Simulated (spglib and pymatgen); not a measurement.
An unreduced description of a crystal follows.

```
Li3CeSb2
1.0
    4.61458     0.00000     0.00000
    4.61458     0.00000    -7.41411
    2.30729     3.99634     0.00000
Ce Li Sb
1 3 2
Direct
  0.87672   0.88012   0.73382
  0.18893   0.23458   0.40049
  0.56452   0.52566   0.06716
  0.37672   0.38012   0.73382
  0.80023   0.62328   0.40049
  0.95322   0.13696   0.06716
```

### Question
Reduce this cell to its standard setting and name the space group.

### Answer
Trigonal, point group -3m, Pearson symbol hP6; the primitive cell holds 6 atoms. Sites, in one of the equivalent choices of origin:

Space group P-3m1 (No. 164); a = b = 4.615 Å, c = 7.414 Å, α = β = 90.00°, γ = 120.00°

```tsv
atom	site	symmetry	x	y	z
Li	2d	3m.	0.6667	0.3333	0.3545
Li	1b	-3m.	0.0000	0.0000	0.5000
Ce	1a	-3m.	0.0000	0.0000	0.0000
Sb	2d	3m.	0.3333	0.6667	0.2568
```

The structure is the DFT-relaxed one (GGA, GGA+U or r2SCAN) of Materials Project entry mp-1018761. Worked out with spglib and pymatgen to 0.01 Å.
